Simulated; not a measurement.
Subject: the energy of the reaction as written. Reaction: 2 CeSiI (P-3m1) → cell A. A negative value means that the right-hand side lies lower.

Cell A: a slab of CeSiI (P-3m1) cut along (0001), 6 atoms, hexagonal cell of 4.09 Å (14.5 Å²), symmetry P-3m1 within 0.02 Å, 8.2 Å thick under 16 Å of vacuum, in-plane vectors held at the crystal's; planes from bottom to top: I | Ce | Si2 | Ce | I; all atoms within 0.5 Å of the crystal's sites, in a cell too small to show a reconstruction; the host is a cell whose start was taken from, or built on, an entry of a structure database, and that this text hasn't matched to a measured one; partly filled levels (a metallic host or states in the gap) with PBE; spin state with PBE: parallel moments, net moment 1.2 μB a cell, k-point mesh 8×8×1.
```
CeISi
1.0
    4.09455     0.00000     0.00000
   -2.04728     3.54599     0.00000
    0.00000     0.00000    23.86405
Ce Si I
2 2 2
Direct
  0.00000   0.00000   0.41918
  0.00000   0.00000   0.58082
  0.33333   0.66667   0.49804
  0.66667   0.33333   0.50196
  0.33333   0.66667   0.67157
  0.66667   0.33333   0.32843
```

Reference: CeSiI (P-3m1), 6 atoms in the cell; this is a cell whose start was taken from, or built on, an entry of a structure database, and that this text hasn't matched to a measured one; metallic (partly filled levels) with PBE; spin state with PBE: parallel moments, net moment 1.3 μB a cell, k-point mesh 12×12×4 on the run's own vectors.
```yaml
crystal:
  lattice:
    - [4.09451, 0.00000, 0.00000]
    - [-2.04725, 3.54595, 0.00000]
    - [0.00000, 0.00000, 11.48162]
  atoms:
    - { symbol: Ce, position: [0.00000, 0.00000, 0.83209] }
    - { symbol: Ce, position: [0.00000, 0.00000, 0.16791] }
    - { symbol: Si, position: [0.33333, 0.66667, 0.99590] }
    - { symbol: Si, position: [0.66667, 0.33333, 0.00410] }
    - { symbol: I, position: [0.33333, 0.66667, 0.35546] }
    - { symbol: I, position: [0.66667, 0.33333, 0.64454] }
```

Computed with an electronic-structure code (plane waves, PAW), the program's default PAW set, cutoff 420 eV. The structures are at rest with PBE+D3(BJ), within the held lattices; other levels are single points on them. Neutral cells; Fermi-Dirac smearing of at most 0.05 eV in the solids, energies taken to zero width. The lattices are those relaxed with PBE+D3(BJ), so at other levels the solids can be strained, which adds to the spread. A dispersion term (D3(BJ), or D4 for r2SCAN) was computed beside these levels and is taken off wherever the name lacks it. Space groups of crystals are read within 0.01 Å. No zero-point or thermal terms. The structures are the rest points that the relaxations reached, not proven lowest. Spin-orbit coupling is left out. Runs with 4f elements can settle in higher electronic states, so these values are less sure. Spin states are those reached from the starting moments, not proven ground states. Values are for these cell sizes. Where moments are parallel, another order may lie lower.

Problem. Predict the value from PBE+D3(BJ).

Solution. 0.29 eV, for 2 CeSiI (P-3m1) → cell A.

Problem. What do the other levels give, and how wide is the spread?

Solution. 
```csv
Functional,value (eV),less PBE+D3(BJ)
PBE,-0.04,-0.33
```

The levels shown span 0.33 eV, from PBE (-0.04) to PBE+D3(BJ) (0.29).

The program is a code for electronic structure.
